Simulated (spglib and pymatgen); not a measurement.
# Cs2Li2SiO4 in P-1

Space group P-1 (No. 2); a = 5.554 Å, b = 5.748 Å, c = 9.267 Å, α = 84.00°, β = 76.39°, γ = 87.39°

```tsv
atom	site	symmetry	x	y	z
Cs	2i	1	0.5193	0.1535	0.2845
Cs	2i	1	0.2106	0.2668	0.9836
Li	2i	1	0.3015	0.4105	0.5794
Li	2i	1	0.0660	0.8148	0.5608
Si	2i	1	0.1426	0.6835	0.2967
O	2i	1	0.3522	0.6412	0.4001
O	2i	1	0.0047	0.5578	0.7059
O	2i	1	0.0743	0.1399	0.6111
O	2i	1	0.2651	0.7927	0.1282
```

Question: Do the factor-group analysis of the Γ-point phonons.

Answer: Point group -1, 18 atoms in the primitive cell, 54 modes. Γ = 27Ag + 27Au. Acoustic: 3Au. IR active: 24Au. Raman active: 27Ag. Silent: none. (Labels as in phonopy's character tables, standard setting.)

Question: Can this crystal be polar, piezoelectric or chiral, and how many independent tensor components has it?

Answer: 
| Quantity | Result |
|---|---|
| Point group | -1 |
| Centre of inversion | yes |
| Chiral (Sohncke) group | no |
| Spontaneous polarisation | forbidden |
| Dielectric tensor | 6 independent; non-zero ε11, ε22, ε33, ε23, ε13, ε12 |
| Piezoelectric tensor | all zero |
| Elastic tensor | 21 independent; non-zero C11, C12, C13, C14, C15, C16, C22, C23, C24, C25, C26, C33, C34, C35, C36, C44, C45, C46, C55, C56, C66 |

(Cartesian frame: a along x, b in the xy plane; Voigt indices.)

Structure: Materials Project mp-504849, relaxed with DFT. By spglib and pymatgen, symprec 0.01 Å.
